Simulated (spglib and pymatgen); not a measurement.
**SrBe$_{13}$ in Fm-3c**

Space group Fm-3c (No. 226); a = b = c = 10.418 Å, α = β = γ = 90.00°

```tsv
atom	site	symmetry	x	y	z
Sr	8a	432	0.2500	0.2500	0.2500
Be	8b	m-3.	0.0000	0.0000	0.0000
Be	96i	m..	0.0000	0.1105	0.1757
```

Task: Do the factor-group analysis of the Γ-point phonons.

Result: Point group m-3m, 28 atoms in the primitive cell, 84 modes. Γ = 2A1g + 2A2g + 4Eg + 5T1g + 4T2g + A1u + A2u + 2Eu + 7T1u + 6T2u. Acoustic: T1u. IR active: 6T1u. Raman active: 2A1g + 4Eg + 4T2g. Silent: 2A2g + 5T1g + A1u + A2u + 2Eu + 6T2u. (Labels as in phonopy's character tables, standard setting.)

Structure: Materials Project mp-2080, relaxed with DFT. (spglib and pymatgen; tolerance 0.01 Å.)
